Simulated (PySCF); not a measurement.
Gas-phase reaction: SiCl2F2 + 2 F = SiF2 + 2 ClF

Computed with PySCF (xtb for GFN2) and rigid-rotor harmonic-oscillator thermochemistry at 1 bar. † marks an energy on the PBE0/def2-TZVP geometry and frequencies; other levels use their own. Open shells (unrestricted): F (multiplicity 2, electronic degeneracy 6); the rest are closed-shell singlets. GFN2 has no spin-polarisation term. Spin-orbit splitting is ignored; it lowers the true energy and changes the entropy of F. B3LYP is the form with VWN-RPA correlation. The harmonic model lacks anharmonicity and excited electronic states, which grow with temperature; levels with a mode under 35 cm⁻¹ are left out.

ΔH° and ΔS° at 298 K: B3LYP/def2-TZVP† 198 kJ, 48 J/K; BLYP/def2-TZVP† 123 kJ, 48 J/K; GFN2-xTB 52 kJ, 40 J/K.

Task: With the heat capacities included, give log10 K (1 bar) at 500, 600, 1000, 1600, 2000 K from B3LYP/def2-TZVP†, BLYP/def2-TZVP†, GFN2-xTB.

Result: 
| T (K) | B3LYP/def2-TZVP† | BLYP/def2-TZVP† | GFN2-xTB |
|---|---|---|---|
| 500 | -18.3 | -10.4 | -3.4 |
| 600 | -14.9 | -8.3 | -2.6 |
| 1000 | -8.3 | -4.3 | -1.1 |
| 1600 | -4.7 | -2.2 | -0.3 |
| 2000 | -3.6 | -1.6 | -0.2 |
